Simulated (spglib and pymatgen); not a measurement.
Rb2ZrF6: one structure

Space group P-3m1 (No. 164); a = 6.1105 Å, b = 6.1105 Å, c = 4.7629 Å, α = 90.00°, β = 90.00°, γ = 120.00°

```csv
atom,site,symmetry,x,y,z
Rb,2d,3m.,0.6667,0.3333,0.3036
Zr,1a,-3m.,0.0000,0.0000,0.0000
F,6i,.m.,0.1597,0.3194,0.2315
```

Q: With the formal charges Rb +1, Zr +4, F -1, give the electrostatic site potentials and the Ewald energy per formula unit.

A: Ewald energy -116.61 eV per Rb2ZrF6 (-11252 kJ/mol). Potentials: Rb (2d) -9.99 V, Zr (1a) -35.25 V, F (6i) 12.04 V (zero of potential: the cell average). This is the point-charge term alone, without repulsion, polarisation or covalency.

Coordinates from mp-13946 of the Materials Project (computed, not measured). By spglib and pymatgen, symprec 0.01 Å.
